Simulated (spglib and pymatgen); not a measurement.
Pr3Si2: tetragonal, a = 7.8505 Å, b = 7.8505 Å, c = 4.4108 Å, α = 90.00°, β = 90.00°, γ = 90.00°.

Problem. Compute d for (320) and (031) and their interplanar angle.

Solution. d(320) = 2.177 Å, d(031) = 2.251 Å, angle between normals 61.5°; both lie in the zone [2 -3 9].

Problem. Give the spacings of the planes (2 1 -1) and (-1 0 3) and the angle between them.

Solution. d(2 1 -1) = 2.747 Å, d(-1 0 3) = 1.445 Å, angle between normals 137.8°; both lie in the zone [3 -5 1].

Problem. Compute d for (0 -2 3) and (-1 2 2) and their interplanar angle.

Solution. d(0 -2 3) = 1.377 Å, d(-1 2 2) = 1.868 Å, angle between normals 51.2°; both lie in the zone [-10 -3 -2].

Structure: Materials Project mp-1079937, relaxed with DFT. Analysis: spglib and pymatgen, 0.01 Å.
